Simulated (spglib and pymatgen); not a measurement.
Eu(BiPd)2 in P4/nmm

```cif
data_Bi4Eu2Pd4
_chemical_formula_sum 'Eu2 Bi4 Pd4'
_space_group_name_H-M_alt 'P4/nmm :1'
_space_group_IT_number 129
_space_group_name_Hall 'P 4ab 2ab -1ab'
_cell_length_a 4.81868
_cell_length_b 4.81868
_cell_length_c 10.84034
_cell_angle_alpha 90.000
_cell_angle_beta 90.000
_cell_angle_gamma 90.000
loop_
_space_group_symop_operation_xyz
  'x, y, z'
  '-y+1/2, x+1/2, z'
  '-x, -y, z'
  'y+1/2, -x+1/2, z'
  'x+1/2, -y+1/2, -z'
  '-y, -x, -z'
  '-x+1/2, y+1/2, -z'
  'y, x, -z'
  '-x+1/2, -y+1/2, -z'
  'y, -x, -z'
  'x+1/2, y+1/2, -z'
  '-y, x, -z'
  '-x, y, z'
  'y+1/2, x+1/2, z'
  'x, -y, z'
  '-y+1/2, -x+1/2, z'
loop_
_atom_site_label
_atom_site_type_symbol
_atom_site_symmetry_multiplicity
_atom_site_Wyckoff_symbol
_atom_site_fract_x
_atom_site_fract_y
_atom_site_fract_z
_atom_site_occupancy
Eu1 Eu 2 c 0.00000 0.50000 0.23306 1
Bi1 Bi 2 b 0.50000 0.50000 0.50000 1
Bi2 Bi 2 c 0.50000 0.00000 0.12501 1
Pd1 Pd 2 a 0.00000 0.00000 0.00000 1
Pd2 Pd 2 c 0.50000 0.00000 0.37077 1
```

Q: How many optical modes are there at Γ, of which symmetry, and which show in IR and Raman spectra?

A: Point group 4/mmm, 10 atoms in the primitive cell, 30 modes. Γ = 3A1g + 2B1g + 5Eg + 5A2u + 5Eu. Acoustic: A2u + Eu. IR active: 4A2u + 4Eu. Raman active: 3A1g + 2B1g + 5Eg. Silent: none. (Labels as in phonopy's character tables, standard setting.)

The structure is the DFT-relaxed one (GGA, GGA+U or r2SCAN) of Materials Project entry mp-1080767. By spglib and pymatgen, symprec 0.01 Å.
